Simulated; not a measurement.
# What SiSn2 (model cell, started as cuprite) distorts into, part 2 of 2

Aim: this structure of SiSn2 (model cell, started as cuprite) is to be tested for unstable modes, and one is followed downhill.

DFT PBEsol, scalar-relativistic, plane waves, PAW.

So far, highest frequency on the path or at a solved wavevector (cm⁻¹): step 2 (the dispersion) 363. Also lowest frequency on the path (cm⁻¹): step 2 -108.

The structure was built from a prototype and need not be the compound's stable phase.

**6. Relaxation from the frozen mode**

Starting from the lowest point found, all atoms and the cell are let go, so that strain and other modes of the same symmetry can join in.

input.yaml

```yaml
crystal:
  lattice:
    - [-5.7670116997, 0.0, 0.0]
    - [0.0, -5.7670116997, -5.7670116997]
    - [0.0, -5.7670116997, 5.7670116997]
  atoms:
    - { symbol: Si, position: [0.0, -0.0212473875, -0.0212473875] }
    - { symbol: Si, position: [0.0, 0.5212473875, 0.5212473875] }
    - { symbol: Si, position: [0.5, -0.0212473875, 0.5212473875] }
    - { symbol: Si, position: [0.5, 0.5212473875, -0.0212473875] }
    - { symbol: Sn, position: [0.75, 0.25, 0.4264325979] }
    - { symbol: Sn, position: [0.75, 0.75, 0.0735674021] }
    - { symbol: Sn, position: [0.25, 0.0735674021, 0.25] }
    - { symbol: Sn, position: [0.25, 0.4264325979, 0.75] }
    - { symbol: Sn, position: [0.25, 0.0735674021, 0.75] }
    - { symbol: Sn, position: [0.25, 0.4264325979, 0.25] }
    - { symbol: Sn, position: [0.75, 0.75, 0.4264325979] }
    - { symbol: Sn, position: [0.75, 0.25, 0.0735674021] }
kpoints:
  mp_grid: { grid: [6, 6, 6] }
hamiltonian:
  xc: pbesol
scf:
  occupations: { method: methfessel_paxton, width: 0.2 }
output:
  forces: true
  stress: true
  eigenvalues: true
relax:
  adjacent_minimum: "off"
  f_tol: 0.002
  max_steps: 120
  cell: { stress_tol: 0.03 }
```

Started as:

```
$ dft run input.yaml --threads 8 --pin off --max-ram 14336MiB --backend cpu --events-out ev --progress --plain --runs-dir out
```

Numbers of over 12 decimals in the logs are rounded to 6 here.

The log of the run:

```text
[...]
Crystal: 12 atoms, lattice volume = 383.603 Å³
Basis set: ecut = 420 eV, 7467 PW (Γ), exchange–correlation on 80×120×120 points (8 copies of the dense FFT grid, shifted against one another)
Bands: 77, of which v1, the nominal top of the filled ones, is band 64 counted from 1 (63 counted from 0)
Symmetry: 8 space group operations
[...]
k-points: 40 of 216 (time reversal used)
[...]
SCF iter   1: F=—  HF=-50077.421669 eV  |F-HF|=—  |Δ(HF+E_count)|=         —  Δρ=3.45e-3  dr2=9.17e-2  ethr=1.77e-3  ⟨swp⟩=6.9  Hψ=12260  notcnv=0
[...]
SCF iter   7: F=-50077.399804 eV  HF=-50077.399804 eV  |F-HF|=2.50e-9  |Δ(HF+E_count)|=   1.69e-7  S|Δr|=    0.00e0  Δρ=1.76e-6  dr2=1.56e-8  ethr=7.81e-11  ⟨swp⟩=11.9  Hψ=15027  notcnv=0
SCF 1 converged in 7 iterations: F = -50077.399804 eV  dr2 = 1.56e-8
[...]
relax step   1: F+E_penalty+E_count = -50077.39980437 eV  Δ(F+E_penalty+E_count) = +0.000e0 eV  max|allowed force component| = 8.755e-1 eV/Å  Δτ_max = 0.0000 Å  P = -0.861 GPa  Ω = 383.603 Å³  (7 SCF iters, dr2 threshold 1.00e-7 eV, accepted)
Crystal: 12 atoms, lattice volume = 364.998 Å³
Basis set: ecut = 420 eV, 7203 PW (Γ), exchange–correlation on 80×120×120 points (8 copies of the dense FFT grid, shifted against one another)
[...]
SCF iter   6: F=-50077.324218 eV  HF=-50077.324218 eV  |F-HF|=3.83e-7  |Δ(HF+E_count)|=   1.41e-6  S|Δr|=    0.00e0  Δρ=1.33e-5  dr2=9.62e-7  ethr=9.37e-10  ⟨swp⟩=7.4  Hψ=16289  notcnv=0
SCF 2 converged in 6 iterations: F = -50077.324218 eV  dr2 = 9.62e-7
[...]
relax step   2: F+E_penalty+E_count = -50077.32421798 eV  Δ(F+E_penalty+E_count) = +7.559e-2 eV  max|allowed force component| = 1.488e0 eV/Å  Δτ_max = 0.1562 Å  P = +1.908 GPa  Ω = 364.998 Å³  energy of the carried Pulay correction = +3.198e-3 eV  (6 SCF iters, dr2 threshold 1.20e-6 eV, rejected (line search))
Crystal: 12 atoms, lattice volume = 378.501 Å³
Basis set: ecut = 420 eV, 7387 PW (Γ), exchange–correlation on 80×120×120 points (8 copies of the dense FFT grid, shifted against one another)
[...]
SCF iter  10: F=-50077.704373 eV  HF=-50077.704373 eV  |F-HF|=7.28e-12  |Δ(HF+E_count)|=    0.00e0  S|Δr|=    0.00e0  Δρ=5.03e-8  dr2=1.12e-11  ethr=1.00e-12  ⟨swp⟩=7.2  Hψ=13135  notcnv=0
SCF 3 converged in 10 iterations: F = -50077.704373 eV  dr2 = 1.12e-11
[...]
relax step   3: F+E_penalty+E_count = -50077.70437299 eV  Δ(F+E_penalty+E_count) = -3.046e-1 eV  max|allowed force component| = 3.661e-1 eV/Å  Δτ_max = 0.0761 Å  P = -0.417 GPa  Ω = 378.501 Å³  energy of the carried Pulay correction = +8.616e-4 eV  (10 SCF iters, accepted)
[... from here on, the SCF cycles and remarks between the steps are left out ...]
relax step   4: F+E_penalty+E_count = -50077.80358594 eV  Δ(F+E_penalty+E_count) = -9.921e-2 eV  max|allowed force component| = 4.790e-2 eV/Å  Δτ_max = 0.0545 Å  P = +0.196 GPa  Ω = 373.400 Å³  energy of the carried Pulay correction = +1.734e-3 eV  (5 SCF iters, dr2 threshold 1.20e-6 eV, accepted)
relax step   5: F+E_penalty+E_count = -50077.88876779 eV  Δ(F+E_penalty+E_count) = -8.518e-2 eV  max|allowed force component| = 4.392e-2 eV/Å  Δτ_max = 0.0208 Å  P = +0.181 GPa  Ω = 370.448 Å³  energy of the carried Pulay correction = +2.245e-3 eV  (5 SCF iters, dr2 threshold 8.00e-7 eV, accepted)
relax step   6: F+E_penalty+E_count = -50078.00140002 eV  Δ(F+E_penalty+E_count) = -1.126e-1 eV  max|allowed force component| = 3.939e-2 eV/Å  Δτ_max = 0.0242 Å  P = +0.142 GPa  Ω = 365.112 Å³  energy of the carried Pulay correction = +3.178e-3 eV  (6 SCF iters, dr2 threshold 7.03e-7 eV, accepted)
relax step   7: F+E_penalty+E_count = -50078.08655063 eV  Δ(F+E_penalty+E_count) = -8.515e-2 eV  max|allowed force component| = 6.500e-2 eV/Å  Δτ_max = 0.0211 Å  P = +0.118 GPa  Ω = 358.785 Å³  energy of the carried Pulay correction = +4.302e-3 eV  (6 SCF iters, dr2 threshold 5.43e-7 eV, accepted)
relax step   8: F+E_penalty+E_count = -50078.20186469 eV  Δ(F+E_penalty+E_count) = -1.153e-1 eV  max|allowed force component| = 3.747e-2 eV/Å  Δτ_max = 0.0588 Å  P = -0.040 GPa  Ω = 352.357 Å³  energy of the carried Pulay correction = +5.464e-3 eV  (6 SCF iters, dr2 threshold 2.83e-7 eV, accepted)
relax step   9: F+E_penalty+E_count = -50078.28086343 eV  Δ(F+E_penalty+E_count) = -7.900e-2 eV  max|allowed force component| = 7.573e-2 eV/Å  Δτ_max = 0.0455 Å  P = +0.303 GPa  Ω = 342.783 Å³  energy of the carried Pulay correction = +7.232e-3 eV  (6 SCF iters, dr2 threshold 1.02e-6 eV, accepted)
relax step  10: F+E_penalty+E_count = -50078.32002905 eV  Δ(F+E_penalty+E_count) = -3.917e-2 eV  max|allowed force component| = 2.745e-1 eV/Å  Δτ_max = 0.0429 Å  P = +0.895 GPa  Ω = 334.782 Å³  energy of the carried Pulay correction = +8.746e-3 eV  (6 SCF iters, dr2 threshold 5.98e-7 eV, accepted)
relax step  11: F+E_penalty+E_count = -50078.69036696 eV  Δ(F+E_penalty+E_count) = -3.703e-1 eV  max|allowed force component| = 3.247e-1 eV/Å  Δτ_max = 0.1119 Å  P = -1.369 GPa  Ω = 334.206 Å³  energy of the carried Pulay correction = +8.857e-3 eV  (6 SCF iters, dr2 threshold 1.20e-6 eV, accepted)
relax step  12: F+E_penalty+E_count = -50079.20848427 eV  Δ(F+E_penalty+E_count) = -5.181e-1 eV  max|allowed force component| = 1.932e-1 eV/Å  Δτ_max = 0.0890 Å  P = -0.001 GPa  Ω = 314.253 Å³  energy of the carried Pulay correction = +1.279e-2 eV  (6 SCF iters, dr2 threshold 1.20e-6 eV, accepted)
relax step  13: F+E_penalty+E_count = -50079.38377177 eV  Δ(F+E_penalty+E_count) = -1.753e-1 eV  max|allowed force component| = 2.851e-1 eV/Å  Δτ_max = 0.0432 Å  P = +0.072 GPa  Ω = 305.863 Å³  energy of the carried Pulay correction = +1.451e-2 eV  (6 SCF iters, dr2 threshold 1.20e-6 eV, accepted)
relax step  14: F+E_penalty+E_count = -50078.72119562 eV  Δ(F+E_penalty+E_count) = +6.626e-1 eV  max|allowed force component| = 3.157e-1 eV/Å  Δτ_max = 0.0554 Å  P = +3.500 GPa  Ω = 288.359 Å³  energy of the carried Pulay correction = +1.825e-2 eV  (6 SCF iters, dr2 threshold 1.20e-6 eV, rejected (line search))
relax step  15: F+E_penalty+E_count = -50079.45468502 eV  Δ(F+E_penalty+E_count) = -7.091e-2 eV  max|allowed force component| = 9.465e-2 eV/Å  Δτ_max = 0.0936 Å  P = +1.323 GPa  Ω = 299.273 Å³  energy of the carried Pulay correction = +1.590e-2 eV  (10 SCF iters, accepted)
relax step  16: F+E_penalty+E_count = -50079.45626266 eV  Δ(F+E_penalty+E_count) = -1.578e-3 eV  max|allowed force component| = 1.772e-1 eV/Å  Δτ_max = 0.0335 Å  P = -0.837 GPa  Ω = 305.399 Å³  energy of the carried Pulay correction = +1.461e-2 eV  (5 SCF iters, dr2 threshold 1.20e-6 eV, accepted)
relax step  17: F+E_penalty+E_count = -50079.51393979 eV  Δ(F+E_penalty+E_count) = -5.768e-2 eV  max|allowed force component| = 3.414e-2 eV/Å  Δτ_max = 0.0315 Å  P = -0.018 GPa  Ω = 303.612 Å³  energy of the carried Pulay correction = +1.498e-2 eV  (5 SCF iters, dr2 threshold 1.20e-6 eV, accepted)
relax step  18: F+E_penalty+E_count = -50079.51524724 eV  Δ(F+E_penalty+E_count) = -1.307e-3 eV  max|allowed force component| = 1.169e-2 eV/Å  Δτ_max = 0.0100 Å  P = +0.090 GPa  Ω = 303.145 Å³  energy of the carried Pulay correction = +1.508e-2 eV  (6 SCF iters, dr2 threshold 7.28e-8 eV, accepted)
relax step  19: F+E_penalty+E_count = -50079.51547039 eV  Δ(F+E_penalty+E_count) = -2.232e-4 eV  max|allowed force component| = 9.467e-4 eV/Å  Δτ_max = 0.0022 Å  P = -0.003 GPa  Ω = 303.550 Å³  energy of the carried Pulay correction = +1.500e-2 eV  (5 SCF iters, dr2 threshold 4.23e-8 eV, accepted)
relax step  20: F+E_penalty+E_count = -50079.80511233 eV  Δ(F+E_penalty+E_count) = -2.896e-1 eV  max|allowed force component| = 6.438e-3 eV/Å  Δτ_max = 0.0000 Å  P = +1.313 GPa  Ω = 303.550 Å³  stress off target by 2.01e0 GPa  SCF on the basis re-selected at this cell (its energy is not comparable with the rows above)  (8 SCF iters)
relax step  21: F+E_penalty+E_count = -50079.85575598 eV  Δ(F+E_penalty+E_count) = -5.064e-2 eV  max|allowed force component| = 1.379e-2 eV/Å  Δτ_max = 0.0136 Å  P = +0.244 GPa  Ω = 309.363 Å³  energy of the carried Pulay correction = -1.261e-3 eV  (5 SCF iters, dr2 threshold 1.20e-6 eV, accepted)
relax step  22: F+E_penalty+E_count = -50079.86012772 eV  Δ(F+E_penalty+E_count) = -4.372e-3 eV  max|allowed force component| = 7.265e-3 eV/Å  Δτ_max = 0.0069 Å  P = +0.012 GPa  Ω = 310.844 Å³  energy of the carried Pulay correction = -1.586e-3 eV  (5 SCF iters, dr2 threshold 5.42e-7 eV, accepted)
relax step  23: F+E_penalty+E_count = -50079.86030988 eV  Δ(F+E_penalty+E_count) = -1.822e-4 eV  max|allowed force component| = 1.968e-3 eV/Å  Δτ_max = 0.0022 Å  P = -0.003 GPa  Ω = 310.984 Å³  energy of the carried Pulay correction = -1.618e-3 eV  (5 SCF iters, dr2 threshold 8.74e-9 eV, accepted)
relax step  24: F+E_penalty+E_count = -50079.86201839 eV  Δ(F+E_penalty+E_count) = -1.709e-3 eV  max|allowed force component| = 2.019e-3 eV/Å  Δτ_max = 0.0000 Å  P = -0.001 GPa  Ω = 310.984 Å³  stress off target by 6.49e-3 GPa  SCF on the basis re-selected at this cell (its energy is not comparable with the rows above)  (6 SCF iters)
relax step  25: F+E_penalty+E_count = -50079.86202739 eV  Δ(F+E_penalty+E_count) = -9.001e-6 eV  max|allowed force component| = 4.795e-4 eV/Å  Δτ_max = 0.0006 Å  P = +0.001 GPa  Ω = 310.984 Å³  (6 SCF iters, dr2 threshold 2.55e-10 eV, accepted)
[...]
SCF iter   7: F=-50079.862027 eV  HF=-50079.862027 eV  |F-HF|=7.28e-12  |Δ(HF+E_count)|=  1.46e-11  S|Δr|=    0.00e0  Δρ=1.39e-8  dr2=5.89e-13  ethr=1.00e-12  ⟨swp⟩=5.0  Hψ=11343  notcnv=0
SCF 26 converged in 7 iterations: F = -50079.862027 eV  dr2 = 5.89e-13
relax step  26: F+E_penalty+E_count = -50079.86202739 eV  Δ(F+E_penalty+E_count) = +0.000e0 eV  max|allowed force component| = 4.795e-4 eV/Å  Δτ_max = 0.0000 Å  P = +0.001 GPa  Ω = 310.984 Å³  stress off target by 9.96e-3 GPa  SCF on the basis re-selected at this cell (its energy is not comparable with the rows above)  (7 SCF iters)
basis re-selected at this cell: Δ(F+E_penalty+E_count) = +0.000e0 eV, ΔP = +0.000 GPa vs the last step (what re-selecting the basis moved, of the pressure what is left beyond the Pulay correction that the steps carried, after the strain that the cell walked since its last selection, with what the two solves' SCF thresholds leave and, on support functions, any second-order correction that the steps lacked; it is no measure of the basis error at this ecutwfc). This SCF's stress stands 9.96e-3 GPa from its target on what of the cell is left free (relax.cell.stress_tol is 3.00e-2 GPa) and its largest allowed force component is 4.79e-4 eV/Å (relax.f_tol is 2.00e-3 eV/Å): [rest of the remark cut]
SCF converged after 7 iterations
[...]
Free energy (F): -50079.862027 eV
[...]
Internal energy: -50079.860087 eV  (E = F + TS)
E sigma→0 (E₀):  -50079.861542 eV
Entropy (-TS):   -0.001941 eV (-0.162 meV/atom)
Fermi energy:    9.002388 eV
[...]
--- Forces (eV/Å), atoms counted from 1 ---
  atom   1  Si    -0.00000000     0.00028535    -0.00000000
  atom   2  Si    -0.00000000    -0.00028535     0.00000000
  atom   3  Si     0.00000000    -0.00000000     0.00028535
  atom   4  Si     0.00000000    -0.00000000    -0.00028535
  atom   5  Sn     0.00000000    -0.00047948     0.00047948
  atom   6  Sn    -0.00000000    -0.00008368     0.00008368
  atom   7  Sn    -0.00000000     0.00047948     0.00047948
  atom   8  Sn    -0.00000000     0.00008368     0.00008368
  atom   9  Sn    -0.00000000    -0.00008368    -0.00008368
  atom  10  Sn     0.00000000    -0.00047948    -0.00047948
  atom  11  Sn     0.00000000     0.00008368    -0.00008368
  atom  12  Sn     0.00000000     0.00047948    -0.00047948
  max |Σ_I F_I| component: 6.46e-17 eV/Å
--- Stress (GPa, compression-positive) ---
       -0.009955      -0.000000       0.000000
       -0.000000       0.006976       0.000000
        0.000000       0.000000       0.006976
  P = ⅓ Tr σ = 0.0013 GPa (0.013 kbar)
--- Band table (eV; the first three rows and the last of 40) ---
  k-point 0: bands = [... 60 lower, 8.6454, 9.6579, 9.6579, 10.5898, 10.7319, 10.9249, 11.2630, 11.2630, ... 9 higher]
  k-point 1: bands = [... 60 lower, 8.6175, 9.2364, 9.2454, 10.4478, 10.6412, 10.9684, 11.0421, 11.5700, ... 9 higher]
  k-point 2: bands = [... 60 lower, 8.0526, 8.4895, 8.7544, 10.1386, 10.3994, 10.6914, 11.3815, 11.7611, ... 9 higher]
  k-point 39: bands = [... 60 lower, 5.9455, 6.4905, 7.2671, 7.2671, 8.4775, 9.1070, 9.5286, 9.5286, ... 9 higher]
--- Relaxed structure (23 steps of the walk, 21 accepted, 3 SCFs on fresh bases) ---
  F+E_penalty+E_count = -50079.86202739 eV   max|allowed force component| = 4.795e-4 eV/Å   (the final SCF, on the basis selected at the relaxed cell)
  cell:  # Å, volume = 310.9840 Å³
    - [-2.980076, 0, 0]
    - [0, -7.223378, -7.223378]
    - [0, -7.223378, 7.223378]
  atoms:
    - { symbol: Si, position: [0, -0.016404, -0.016404] }
    - { symbol: Si, position: [0, 0.516404, 0.516404] }
    - { symbol: Si, position: [0.5, -0.016404, 0.516404] }
    - { symbol: Si, position: [0.5, 0.516404, -0.016404] }
    - { symbol: Sn, position: [0.75, 0.250000, 0.458323] }
    - { symbol: Sn, position: [0.75, 0.750000, 0.097493] }
    - { symbol: Sn, position: [0.25, 0.041677, 0.25] }
    - { symbol: Sn, position: [0.25, 0.402507, 0.750000] }
    - { symbol: Sn, position: [0.25, 0.097493, 0.750000] }
    - { symbol: Sn, position: [0.25, 0.458323, 0.250000] }
    - { symbol: Sn, position: [0.75, 0.750000, 0.402507] }
    - { symbol: Sn, position: [0.75, 0.25, 0.041677] }
```

The job ended after 8.2 min (8 threads of Arm Neoverse V2, shared host; peak memory 2 GiB; 62 min of CPU time).

The steps of the relaxation (22 of 26):

```tsv
step	energy less that of the first step (eV)	largest force component (eV/Å)	pressure (GPa)	volume (Å³)
1	0.0000	0.8755	-0.86	383.60
2	0.0756	1.4880	1.91	365.00
3	-0.3046	0.3661	-0.42	378.50
5	-0.4890	0.0439	0.18	370.45
6	-0.6016	0.0394	0.14	365.11
7	-0.6867	0.0650	0.12	358.78
8	-0.8021	0.0375	-0.04	352.36
9	-0.8811	0.0757	0.30	342.78
11	-1.2906	0.3247	-1.37	334.21
12	-1.8087	0.1932	0.00	314.25
13	-1.9840	0.2851	0.07	305.86
14	-1.3214	0.3157	3.50	288.36
15	-2.0549	0.0946	1.32	299.27
16	-2.0565	0.1772	-0.84	305.40
18	-2.1154	0.0117	0.09	303.14
19	-2.1157	0.0009	0.00	303.55
20*	-2.4053	0.0064	1.31	303.55
21	-2.4560	0.0138	0.24	309.36
22	-2.4603	0.0073	0.01	310.84
24*	-2.4622	0.0020	0.00	310.98
25	-2.4622	0.0005	0.00	310.98
26*	-2.4622	0.0005	0.00	310.98
```

Relaxation steps marked * repeat the geometry before them on a plane-wave basis chosen anew for their cell, so energy and pressure can jump there. Other such steps can lie between the rows shown. Relaxation steps 2, 14 were tried and not accepted.

Forces are held to the 8 operations that the run works with; a distortion that breaks them can't arise in this run.

```tsv
cell as run	before	after	change
a (Å)	5.767	2.980	-48.3 %
b (Å)	8.156	10.215	+25.3 %
c (Å)	8.156	10.215	+25.3 %
volume (Å³/atom)	31.97	25.92	-18.9 %
```

The atoms that moved most (Å, as changes of fractional coordinates times the final cell):

```tsv
atom	dx	dy	dz	length
Sn10	0.000	-0.230	-0.230	0.326
Sn5	0.000	-0.230	0.230	0.326
Sn12	0.000	0.230	-0.230	0.326
Sn7	0.000	0.230	0.230	0.326
Sn8	0.000	0.173	0.173	0.244
Sn11	0.000	0.173	-0.173	0.244
Sn6	0.000	-0.173	0.173	0.244
Sn9	0.000	-0.173	-0.173	0.244
```

Final coordinates:

```
Si Sn
1.0
    -2.98008    0.00000    0.00000
     0.00000   -7.22338   -7.22338
     0.00000   -7.22338    7.22338
Si Sn
4 8
Direct
  0.00000 0.98360 0.98360
  0.00000 0.51640 0.51640
  0.50000 0.98360 0.51640
  0.50000 0.51640 0.98360
  0.75000 0.25000 0.45832
  0.75000 0.75000 0.09749
  0.25000 0.04168 0.25000
  0.25000 0.40251 0.75000
  0.25000 0.09749 0.75000
  0.25000 0.45832 0.25000
  0.75000 0.75000 0.40251
  0.75000 0.25000 0.04168
```

Numbers from this step:

```yaml
pressure: 0.001332 GPa
volume_per_atom: 25.92 Å³
```

The distorted start has space group P4_222; the relaxation ends in P4_222.

**7. Results**

```yaml
unstable_mode_of_the_parent: q = (0, -0.5, -0.5), 92i cm⁻¹
depth_at_the_lowest_point_sampled: 250 meV/atom
largest_atomic_shift_at_that_point: 0.6 Å
space_group_reached_within_0p01_a: P4_222
energy_gained_over_the_parent_first_relaxation_on_the_mesh_of_the_frozen_mode: 454 meV/atom
volume_per_atom_phase_reached: 25.9 Å³
```

What this shows: Along this mode the structure falls into P4_222, 454 meV/atom below the parent. At the parent's cell the well is 249.5 meV/atom deep on the steps tried, with its lowest point at a shift of 0.6 Å. That is the last step tried, so the steps alone don't bracket the bottom of the well. Relaxing atoms and cell changes the gain by +204.93 meV/atom against the lowest step (energies at zero smearing). The modes of the phase reached were not computed on this path. Of the 5 patterns followed to their end from this parent, this one ends 74.6 meV/atom above the lowest, I4_1/amd. Each path keeps the symmetry of its pattern, so a lower phase may lie along a pattern not tried. With no gap, or one that is small against the smearing, the frequencies hang on the k mesh and the smearing, most of all near Kohn anomalies. The volume moved by more than a tenth on the k mesh of the start, so the energy gain is rough. Spin-orbit coupling is left out, which can matter for the heavy elements here. The starting cell was built on a prototype and not taken from a measurement, so the phase need not exist.

[Logs are printed without paths, hosts, clocks, repeated set-up lines and the standing remarks that a program may print on its own settings, such as how far it seeks lower states.]

[Hosts, paths, dates, database ids (printed as entryN), source tags and the programs' standing remarks are cut or masked in the printed files.]
